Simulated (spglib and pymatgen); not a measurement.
**LiMg structure problem**

Input:

```cif
data_Li3Mg3
_chemical_formula_sum 'Li3 Mg3'
_space_group_name_H-M_alt 'P 1'
_space_group_IT_number 1
_cell_length_a 4.92227
_cell_length_b 7.59036
_cell_length_c 7.59036
_cell_angle_alpha 25.123
_cell_angle_beta 90.000
_cell_angle_gamma 90.000
loop_
_space_group_symop_operation_xyz
  'x, y, z'
loop_
_atom_site_label
_atom_site_type_symbol
_atom_site_fract_x
_atom_site_fract_y
_atom_site_fract_z
_atom_site_occupancy
Li1 Li 0.00000 0.69166 0.69166 1
Li2 Li 0.50000 0.52876 0.52876 1
Li3 Li 0.50000 0.86623 0.86623 1
Mg1 Mg 0.00000 0.02990 0.02990 1
Mg2 Mg 0.00000 0.35358 0.35358 1
Mg3 Mg 0.50000 0.19654 0.19654 1
```

### Question
Reduce this cell to its standard setting and name the space group.

### Answer
Orthorhombic, point group mm2, Pearson symbol oS12; the primitive cell holds 6 atoms. Sites, in one of the equivalent choices of origin:

Space group Amm2 (No. 38); a = 4.922 Å, b = 3.302 Å, c = 14.817 Å, α = β = γ = 90.00°

```json
[
 {"atom": "Li", "site": "2a", "symmetry": "mm2", "x": "0.0000", "y": "0.0000", "z": "0.3083"},
 {"atom": "Li", "site": "2b", "symmetry": "mm2", "x": "0.5000", "y": "0.5000", "z": "0.9712"},
 {"atom": "Li", "site": "2b", "symmetry": "mm2", "x": "0.5000", "y": "0.5000", "z": "0.6338"},
 {"atom": "Mg", "site": "2a", "symmetry": "mm2", "x": "0.0000", "y": "0.0000", "z": "0.9701"},
 {"atom": "Mg", "site": "2a", "symmetry": "mm2", "x": "0.0000", "y": "0.0000", "z": "0.6464"},
 {"atom": "Mg", "site": "2b", "symmetry": "mm2", "x": "0.5000", "y": "0.5000", "z": "0.3035"}
]
```

Structure: Materials Project mp-976239, relaxed with DFT. Worked out with spglib and pymatgen to 0.01 Å.
